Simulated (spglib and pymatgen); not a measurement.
Film: PrNiGe3, Cmmm (No. 65), a = 4.1441 Å, b = 21.7883 Å, c = 4.1913 Å, α = β = γ = 90.00°.

Substrate: AlN, P6₃mc (No. 186), a = b = 3.1286 Å, c = 5.0170 Å, α = β = 90.00°, γ = 120.00°; face (001).

### Question
Find a small coincidence cell for low-index faces of PrNiGe3 on AlN (001), and its misfit.

### Answer
This is not unique; one that fits is lattice matching after Zur and McGill, cells up to 250 Å², about 3 % in length and 1 % in angle, strain as put on the film; geometry alone, chemistry at the interface ignored.

| film face | film meshes | substrate meshes | area (Å²) | side 1 (Å) | side 2 (Å) | angle (°) | strain 1 (%) | strain 2 (%) |
|---|---|---|---|---|---|---|---|---|
| (100) | 2 | 21 | 178.0 | 8.28 | 21.90 | 79.1 | -1.3 | -1.3 |
| (010) | 10 | 21 | 178.0 | 8.28 | 21.90 | 79.1 | -0.1 | +2.5 |
| (001) | 3 | 16 | 135.6 | 12.51 | 12.51 | 60.0 | +0.7 | -0.2 |
| (110) | 3 | 16 | 135.6 | 10.84 | 12.51 | 90.0 | -2.3 | -0.5 |

AlN: Coordinates from mp-661 of the Materials Project (computed, not measured).

Structure: Materials Project mp-13073, relaxed with DFT. Analysis: spglib and pymatgen, 0.01 Å.
